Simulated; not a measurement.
A self-consistent single point of a (110) slab of RuAl (cut from a parent of space group no. 221; 10 atoms in the cell) with the unnamed code.

Level of theory: PBE (plane waves, PAW; the unnamed code).

The change in words: vacuum of 6 angstrom (first run: 14 Å). Reference geometry:
```yaml
crystal:
  lattice:
    - [2.97505, 0.00000, 0.00000]
    - [0.00000, 4.20736, 0.00000]
    - [0.00000, 0.00000, 22.41472]
  atoms:
    - { symbol: Al, position: [0.50000, 0.25000, 0.31229] }
    - { symbol: Ru, position: [0.00000, 0.75000, 0.31229] }
    - { symbol: Al, position: [0.50000, 0.75000, 0.40614] }
    - { symbol: Ru, position: [0.00000, 0.25000, 0.40614] }
    - { symbol: Al, position: [0.50000, 0.25000, 0.50000] }
    - { symbol: Ru, position: [0.00000, 0.75000, 0.50000] }
    - { symbol: Al, position: [0.50000, 0.75000, 0.59385] }
    - { symbol: Ru, position: [0.00000, 0.25000, 0.59385] }
    - { symbol: Al, position: [0.50000, 0.25000, 0.68771] }
    - { symbol: Ru, position: [0.00000, 0.75000, 0.68771] }
```

Reference input (self-consistent single point, DFT, PBE, plane waves, default PAW files): basis.ecutwfc = 30.9 Ry; kpoints.mp_grid.grid = 7 5 1; hamiltonian.xc = pbe; hamiltonian.pseudopotentials = {kind: paw} (the program's default PAW files); scf.occupations.method = fermi_dirac; scf.occupations.width = 0.0073 Ry. This run's input differs from it in these lines:

Input for the unnamed code:
```diff
@@ -5,14 +5,14 @@
     - [0.00000000, 4.20735600, 0.00000000]
-    - [0.00000000, 0.00000000, 22.41472200]
+    - [0.00000000, 0.00000000, 14.41471100]
   atoms:
-    - { symbol: Al, position: [0.50000000, 0.25000000, 0.31229500] }
-    - { symbol: Ru, position: [0.00000000, 0.75000000, 0.31229500] }
-    - { symbol: Al, position: [0.50000000, 0.75000000, 0.40614500] }
-    - { symbol: Ru, position: [0.00000000, 0.25000000, 0.40614500] }
-    - { symbol: Al, position: [0.50000000, 0.25000000, 0.49999800] }
-    - { symbol: Ru, position: [0.00000000, 0.75000000, 0.49999800] }
-    - { symbol: Al, position: [0.50000000, 0.75000000, 0.59385100] }
-    - { symbol: Ru, position: [0.00000000, 0.25000000, 0.59385100] }
-    - { symbol: Al, position: [0.50000000, 0.25000000, 0.68770500] }
-    - { symbol: Ru, position: [0.00000000, 0.75000000, 0.68770500] }
+    - { symbol: Al, position: [0.50000000, 0.25000000, 0.20812100] }
+    - { symbol: Ru, position: [0.00000000, 0.75000000, 0.20812100] }
+    - { symbol: Al, position: [0.50000000, 0.75000000, 0.35405600] }
+    - { symbol: Ru, position: [0.00000000, 0.25000000, 0.35405600] }
+    - { symbol: Al, position: [0.50000000, 0.25000000, 0.49999700] }
+    - { symbol: Ru, position: [0.00000000, 0.75000000, 0.49999700] }
+    - { symbol: Al, position: [0.50000000, 0.75000000, 0.64593700] }
+    - { symbol: Ru, position: [0.00000000, 0.25000000, 0.64593700] }
+    - { symbol: Al, position: [0.50000000, 0.25000000, 0.79187900] }
+    - { symbol: Ru, position: [0.00000000, 0.75000000, 0.79187900] }
 basis:
```

Output, abridged:

```
SCF iter   1: F=—  HF=-32083.974368 eV  |F-HF|=—  |Δ(HF+E_count)|=         —  Δρ=6.81e-3  dr2=1.82e-1  ethr=1.77e-3  ⟨swp⟩=7.8  Hψ=2872  notcnv=0  defer=2
all-band conjugate gradients solve this SCF's bands
preconditioner: auto → LDOS
SCF iter   2: F=—  HF=-32083.973196 eV  |F-HF|=—  |Δ(HF+E_count)|=   1.17e-3  Δρ=4.50e-3  dr2=2.76e-2  ethr=1.91e-4  ⟨swp⟩=2.9  Hψ=1404  notcnv=0  defer=5
   [... lines left out ...]
SCF iter   4: F=—  HF=-32083.966221 eV  |F-HF|=—  |Δ(HF+E_count)|=   6.51e-4  Δρ=2.98e-4  dr2=2.07e-4  ethr=3.79e-6  ⟨swp⟩=2.2  Hψ=1080  notcnv=0  defer=5
SCF iter   5: F=—  HF=-32083.966199 eV  |F-HF|=—  |Δ(HF+E_count)|=   2.20e-5  Δρ=7.80e-5  dr2=2.00e-5  ethr=2.18e-7  ⟨swp⟩=2.4  Hψ=1237  notcnv=0  defer=5
SCF iter   6: F=—  HF=-32083.965843 eV  |F-HF|=—  |Δ(HF+E_count)|=   3.56e-4  Δρ=2.19e-5  dr2=9.08e-7  ethr=2.11e-8  ⟨swp⟩=2.0  Hψ=985  notcnv=0  defer=5
SCF iter   7: F=-32083.965843 eV  HF=-32083.965843 eV  |F-HF|=2.51e-9  |Δ(HF+E_count)|=   2.73e-7  Δρ=5.84e-6  dr2=5.77e-8  ethr=1.05e-10  ⟨swp⟩=12.1  Hψ=3371  notcnv=0
SCF 1 converged in 7 iterations: F = -32083.965843 eV  dr2 = 5.77e-8
Free energy (F): -32083.965843 eV
Internal energy: -32083.653990 eV  (E = F + TS)
E sigma→0 (E₀):  -32083.809917 eV
Entropy (-TS):   -0.311853 eV (-31.185 meV/atom)
Fermi energy:    10.880400 eV
--- Forces (eV/Å), atoms counted from 1 ---
  atom   1  Al    -0.00000000    -0.00000000    -0.18667233
  atom   2  Ru    -0.00000000     0.00000000    -0.14338877
  atom   3  Al    -0.00000000     0.00000000    -0.05151664
  atom   4  Ru     0.00000000    -0.00000000     0.01001725
  atom   5  Al    -0.00000000    -0.00000000     0.00000000
  atom   6  Ru     0.00000000    -0.00000000     0.00000000
  atom   7  Al     0.00000000    -0.00000000     0.05151664
  atom   8  Ru    -0.00000000     0.00000000    -0.01001725
  atom   9  Al     0.00000000     0.00000000     0.18667233
  atom  10  Ru     0.00000000    -0.00000000     0.14338877
--- Stress (GPa, compression-positive) ---
       -0.327100      -0.000000       0.000000
       -0.000000       0.209524      -0.000000
        0.000000      -0.000000       2.390194
  P = ⅓ Tr σ = 0.7575 GPa (7.575 kbar)
  The stress holds the Pulay correction. Without it, at fixed plane waves, as pw.x and ABINIT print it: P = 0.7072 GPa
```

The run converged in 7 iterations. Against the reference run the free energy is nearly the same (within 1 meV/atom) and the largest force goes from 0.178 to 0.187 eV/Å.

The starting cell has typed, rounded lattice constants, without a prior relaxation at this level. The slab is cut from that crystal, and its faces are unrelaxed. Its lattice was rescaled by up to half a per cent. Spin polarisation is off.
